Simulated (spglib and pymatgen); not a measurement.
Data:

```cif
data_Br8Er8Os2
_chemical_formula_sum 'Er8 Os2 Br8'
_space_group_name_H-M_alt 'P 1'
_space_group_IT_number 1
_cell_length_a 8.78699
_cell_length_b 8.78699
_cell_length_c 6.50703
_cell_angle_alpha 90.552
_cell_angle_beta 90.552
_cell_angle_gamma 89.291
loop_
_space_group_symop_operation_xyz
  'x, y, z'
loop_
_atom_site_label
_atom_site_type_symbol
_atom_site_fract_x
_atom_site_fract_y
_atom_site_fract_z
_atom_site_occupancy
Er1 Er 0.90060 0.24948 0.98891 1
Er2 Er 0.09940 0.75052 0.01109 1
Er3 Er 0.75052 0.09940 0.51109 1
Er4 Er 0.24948 0.90060 0.48891 1
Er5 Er 0.90239 0.75183 0.49047 1
Er6 Er 0.09761 0.24817 0.50953 1
Er7 Er 0.24817 0.09761 0.00953 1
Er8 Er 0.75183 0.90239 0.99047 1
Os1 Os 0.00568 0.99432 0.75000 1
Os2 Os 0.99432 0.00568 0.25000 1
Br1 Br 0.81597 0.42177 0.59410 1
Br2 Br 0.18403 0.57823 0.40590 1
Br3 Br 0.57823 0.18403 0.90590 1
Br4 Br 0.42177 0.81597 0.09410 1
Br5 Br 0.19206 0.41674 0.90355 1
Br6 Br 0.80794 0.58326 0.09645 1
Br7 Br 0.58326 0.80794 0.59645 1
Br8 Br 0.41674 0.19206 0.40355 1
```

Q: Find the space group, the conventional cell and the occupied Wyckoff positions.

A: Monoclinic, point group 2/m, Pearson symbol mS36; the primitive cell holds 18 atoms. Sites, in one of the equivalent choices of origin:

Space group C2/c (No. 15); a = 12.503 Å, b = 12.350 Å, c = 6.507 Å, α = γ = 90.00°, β = 90.78°

| atom | site | symmetry | x | y | z |
|---|---|---|---|---|---|
| Er | 8f | 1 | 0.4250 | 0.3256 | 0.0111 |
| Er | 8f | 1 | 0.1729 | 0.0753 | 0.5095 |
| Os | 4e | 2 | 0.0000 | 0.0057 | 0.2500 |
| Br | 8f | 1 | 0.1189 | 0.6971 | 0.0941 |
| Br | 8f | 1 | 0.1956 | 0.3877 | 0.0964 |

Coordinates from mp-1212840 of the Materials Project (computed, not measured). Analysis: spglib and pymatgen, 0.01 Å.
